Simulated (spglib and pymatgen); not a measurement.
Space group Cmcm (No. 63); a = 7.939 Å, b = 7.995 Å, c = 8.012 Å, α = 90.00°, β = 90.00°, γ = 90.00°

| atom | site | symmetry | x | y | z |
|---|---|---|---|---|---|
| Nb | 8d | -1 | 0.2500 | 0.2500 | 0.0000 |
| Ag | 4c | m2m | 0.0000 | 0.0044 | 0.2500 |
| Ag | 4c | m2m | 0.0000 | 0.5035 | 0.2500 |
| O | 8e | 2.. | 0.2939 | 0.0000 | 0.0000 |
| O | 8f | m.. | 0.0000 | 0.2081 | 0.5307 |
| O | 8g | ..m | 0.2191 | 0.2419 | 0.2500 |

Problem. Decompose the zone-centre vibrations into irreducible representations and say which are IR or Raman active.

Solution. Point group mmm, 20 atoms in the primitive cell, 60 modes. Γ = 7Ag + 7B1g + 4B2g + 6B3g + 6Au + 10B1u + 11B2u + 9B3u. Acoustic: B1u + B2u + B3u. IR active: 9B1u + 10B2u + 8B3u. Raman active: 7Ag + 7B1g + 4B2g + 6B3g. Silent: 6Au. (Labels as in phonopy's character tables, standard setting.)

Coordinates from mp-1205362 of the Materials Project (computed, not measured). Analysis: spglib and pymatgen, 0.01 Å.
